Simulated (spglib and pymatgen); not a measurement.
**LuAlSi in Cmcm**

Space group Cmcm (No. 63); a = 3.9449 Å, b = 10.0277 Å, c = 5.5855 Å, α = β = γ = 90.00°

```
atom  site  symmetry       x       y       z
----  ----  --------  ------  ------  ------
Lu      4c       m2m  0.0000  0.6954  0.2500
Al      4a     2/m..  0.0000  0.0000  0.0000
Si      4c       m2m  0.0000  0.3988  0.2500
```

### Question
Generate every atomic position in the conventional cell.

### Answer
12 atoms, in fractional coordinates:

```
atom       x       y       z
----  ------  ------  ------
Lu    0.0000  0.3046  0.7500
Lu    0.0000  0.6954  0.2500
Lu    0.5000  0.1954  0.2500
Lu    0.5000  0.8046  0.7500
Al    0.0000  0.0000  0.0000
Al    0.0000  0.0000  0.5000
Al    0.5000  0.5000  0.0000
Al    0.5000  0.5000  0.5000
Si    0.0000  0.3988  0.2500
Si    0.0000  0.6012  0.7500
Si    0.5000  0.1012  0.7500
Si    0.5000  0.8988  0.2500
```

Coordinates from mp-567229 of the Materials Project (computed, not measured). Worked out with spglib and pymatgen to 0.01 Å.
